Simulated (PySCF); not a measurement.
Gas-phase reaction: Ge3H8 + 2 C2H6 ⇌ 3 GeH4 + C4H8 (cyclic)

Method: PySCF energies plus ideal-gas RRHO corrections (1 bar). † marks an energy on the PBE0/def2-TZVP geometry and frequencies; other levels use their own. MP2 freezes the core. All species are closed-shell singlets. B3LYP is the form with VWN-RPA correlation. Ge: all electrons, no relativistic terms. MP2 isn't extrapolated to the basis-set limit.

M06-2X/def2-TZVP† gives ΔH°(298 K) = 235 kJ.

Question: What do MP2/def2-SVP†, PBE0/def2-TZVP, B3LYP/def2-TZVP† give?

Answer: MP2/def2-SVP†: 211 kJ; PBE0/def2-TZVP: 236 kJ; B3LYP/def2-TZVP†: 231 kJ. For scale, ΔH°(298 K) is 235 kJ at this level, 224 kJ at ωB97M-V/def2-TZVP†, and runs from 205 to 241 kJ over the 18 levels computed.
